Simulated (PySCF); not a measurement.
Gas-phase reaction: InH2Cl + Cl2 + F2 → InCl3 + 2 HF

Computed with PySCF (xtb for GFN2) and rigid-rotor harmonic-oscillator thermochemistry at 1 bar. † marks an energy on the PBE0/def2-TZVP geometry and frequencies; other levels use their own. MP2 freezes the core. All species are closed-shell singlets. In: scalar-relativistic def2 core potential, no spin-orbit coupling. InH2Cl: computed as isolated molecules; such fragments, hydroxides, amides, oligomers or adducts are transient or little studied in the gas. MP2 isn't extrapolated to the basis-set limit; its ΔH°(298 K) is -948.9 kJ in def2-SVP and -959.9 kJ in def2-TZVPP. The harmonic model lacks anharmonicity and excited electronic states, which grow with temperature; levels with a mode under 35 cm⁻¹ are left out. Soft modes under 120 cm⁻¹ make the harmonic entropy rough for InCl3.

ΔH° and ΔS° at 298 K: GFN2-xTB -660 kJ, -8 J/K; HF/def2-TZVP† -958 kJ, -13 J/K; M06-2X/def2-TZVP† -923 kJ, -13 J/K; MP2/def2-SVP† -949 kJ, -13 J/K; PBE/def2-TZVP† -831 kJ, -13 J/K; LDA/def2-TZVP† -847 kJ, -13 J/K.

Q: With the heat capacities included, give log10 K (1 bar) at 600, 800, 1200, 1600, 2500 K from GFN2-xTB, HF/def2-TZVP†, M06-2X/def2-TZVP†, MP2/def2-SVP†, PBE/def2-TZVP†, LDA/def2-TZVP†.

A: 
```tsv
T (K)	GFN2-xTB	HF/def2-TZVP†	M06-2X/def2-TZVP†	MP2/def2-SVP†	PBE/def2-TZVP†	LDA/def2-TZVP†
600	57.2	82.9	79.8	82.1	71.8	73.2
800	42.8	62.1	59.8	61.5	53.8	54.8
1200	28.4	41.3	39.7	40.9	35.7	36.4
1600	21.2	30.8	29.7	30.5	26.7	27.2
2500	13.4	19.5	18.8	19.3	16.9	17.2
```
